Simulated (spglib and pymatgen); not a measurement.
Ta₃Os₂ in Cmm2

Space group Cmm2 (No. 35); a = 13.964 Å, b = 13.972 Å, c = 5.063 Å, α = 90.00°, β = 90.00°, γ = 90.00°

```csv
atom,site,symmetry,x,y,z
Ta,4e,m..,0.0000,0.1027,0.4969
Ta,4d,.m.,0.3989,0.0000,0.0049
Ta,8f,1,0.1662,0.2043,0.4988
Ta,8f,1,0.2978,0.1676,0.9972
Ta,4d,.m.,0.1812,0.0000,0.2502
Ta,4e,m..,0.0000,0.3187,0.2496
Ta,4d,.m.,0.1817,0.0000,0.7496
Os,2b,mm2,0.0000,0.5000,0.5207
Os,2a,mm2,0.0000,0.0000,0.9983
Os,8f,1,0.3386,0.0960,0.4996
Os,8f,1,0.0948,0.1645,0.9988
Os,4e,m..,0.0000,0.3185,0.7504
```

Task: Decompose the zone-centre vibrations into irreducible representations and say which are IR or Raman active.

Result: Point group mm2, 30 atoms in the primitive cell, 90 modes. Γ = 26A1 + 18A2 + 23B1 + 23B2. Acoustic: A1 + B1 + B2. IR active: 25A1 + 22B1 + 22B2. Raman active: 25A1 + 18A2 + 22B1 + 22B2. Silent: none. (Labels as in phonopy's character tables, standard setting.)

Task: Which tensor components does the point group allow?

Result: 
* **Point group**: mm2
* **Centre of inversion**: no
* **Chiral (Sohncke) group**: no
* **Spontaneous polarisation**: allowed, components z
* **Dielectric tensor**: 3 independent; non-zero ε11, ε22, ε33
* **Piezoelectric tensor**: 5 independent; non-zero d15, d24, d31, d32, d33
* **Elastic tensor**: 9 independent; non-zero C11, C12, C13, C22, C23, C33, C44, C55, C66

(Cartesian frame: a along x, b in the xy plane; Voigt indices.)

The structure is the DFT-relaxed one (GGA, GGA+U or r2SCAN) of Materials Project entry mp-1218177. Worked out with spglib and pymatgen to 0.01 Å.
